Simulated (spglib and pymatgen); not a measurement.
An unreduced description of a crystal follows.

```
CELL_PARAMETERS angstrom
      2.19849     1.40139    -8.44444
     -2.21866    -5.36929   -10.71806
     -5.12550     5.06279    -5.11891
ATOMIC_POSITIONS crystal
  Mo 0.98759 0.26755 0.32067
  Mo 0.01766 0.01755 0.43063
  Mo 0.51766 0.51755 0.43063
  Mo 0.37762 0.76755 0.21070
  Mo 0.65769 0.26755 0.32067
  Mo 0.37762 0.76755 0.54060
  Mo 0.04773 0.76755 0.54060
  Mo 0.65769 0.26755 0.65056
  Ni 0.10099 0.26755 0.76397
  Ni 0.93432 0.76755 0.09730
  Zr 0.72658 0.76755 0.51279
  Zr 0.77239 0.46187 0.03253
  Zr 0.77239 0.46187 0.62968
  Zr 0.16103 0.07323 0.03253
  Zr 0.30874 0.26755 0.97171
  Zr 0.17524 0.46187 0.62968
  Zr 0.87429 0.96187 0.82873
  Zr 0.26293 0.57323 0.23158
  Zr 0.56388 0.07323 0.62968
  Zr 0.86008 0.57323 0.23158
  Zr 0.30874 0.26755 0.34847
  Zr 0.87429 0.96187 0.23158
  Zr 0.26293 0.57323 0.82873
  Zr 0.47144 0.96187 0.23158
  Zr 0.16103 0.07323 0.62968
  Zr 0.34982 0.76755 0.88955
  Zr 0.72658 0.76755 0.88955
  Zr 0.68550 0.26755 0.97171
```

Question: Determine the space group and list the independent atoms.

Answer: Hexagonal, point group 6/mmm, Pearson symbol hP28; the primitive cell holds 28 atoms. Sites, in one of the equivalent choices of origin:

Space group P6₃/mmc (No. 194); a = b = 8.838 Å, c = 8.398 Å, α = β = 90.00°, γ = 120.00°

```csv
atom,site,symmetry,x,y,z
Zr,12k,.m.,0.1990,0.3981,0.0557
Zr,6h,mm2,0.5411,0.0822,0.2500
Ni,2c,-6m2,0.3333,0.6667,0.2500
Mo,6h,mm2,0.2199,0.1100,0.2500
Mo,2a,-3m.,0.0000,0.0000,0.0000
```

The structure is the DFT-relaxed one (GGA, GGA+U or r2SCAN) of Materials Project entry mp-1193397. By spglib and pymatgen, symprec 0.01 Å.
